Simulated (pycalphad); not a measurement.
All values are pycalphad results on the COST 507 light-alloy database (1999) (1 atm), not direct measurements. The data set is of 1999 and partly superseded. Kinetics are ignored, which matters at the lower temperatures.

How does the equilibrium phase assembly of Cu-0.5899Cr (wt.%) change on cooling from 2250 K to 530 K?


```json
[
 {"T (K)": "1353.8", "phases above": "liquid", "phases below": "fcc + liquid"},
 {"T (K)": "1349.3", "phases above": "fcc + liquid", "phases below": "fcc"},
 {"T (K)": "1329.4", "phases above": "fcc", "phases below": "bcc + fcc"}
]
```
Changes were sought between steps of 40 K, so a narrower field can be missed.
